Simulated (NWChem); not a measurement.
Molecule: C2H8Si2; SMILES C1C[SiH2][SiH2]1

```xyz
12

C      0.7319    -0.2582     1.2499
C     -0.7319     0.2582     1.2499
Si    -1.1649    -0.0935    -0.5864
Si     1.1649     0.0935    -0.5864
H      0.7494    -1.3520     1.3966
H      1.3758     0.1836     2.0274
H     -0.7494     1.3520     1.3966
H     -1.3758    -0.1836     2.0274
H     -2.1063     0.8408    -1.2783
H     -1.6460    -1.4976    -0.7863
H      1.6460     1.4976    -0.7863
H      2.1063    -0.8408    -1.2783
```
Atoms are numbered in this order, from 1.

Computed with NWChem. Geometry: optimised at PBE0/def2-SVP. Level: PBE0/def2-SVP with SMD (1 M gas to 1 M solution), gas-phase geometry. Reactions with the solvent are ignored.

```json
[
 {"solvent": "water", "dielectric constant": "78.4", "solvation free energy (kcal/mol)": "…", "cavity-dispersion-structure term (kcal/mol)": "…", "dipole in solution (D)": "0.88"},
 {"solvent": "1-propanol", "dielectric constant": "20.5", "solvation free energy (kcal/mol)": "-1.4", "cavity-dispersion-structure term (kcal/mol)": "-0.6", "dipole in solution (D)": "0.86"},
 {"solvent": "ethylene glycol", "dielectric constant": "40.2", "solvation free energy (kcal/mol)": "0.6", "cavity-dispersion-structure term (kcal/mol)": "1.5", "dipole in solution (D)": "0.87"},
 {"solvent": "tetrahydrofuran", "dielectric constant": "7.43", "solvation free energy (kcal/mol)": "-1.2", "cavity-dispersion-structure term (kcal/mol)": "-0.5", "dipole in solution (D)": "0.83"}
]
```

Question: Fill in the missing entries.

Answer: 
- water, solvation free energy (kcal/mol): 2.5
- water, cavity-dispersion-structure term (kcal/mol): 3.4
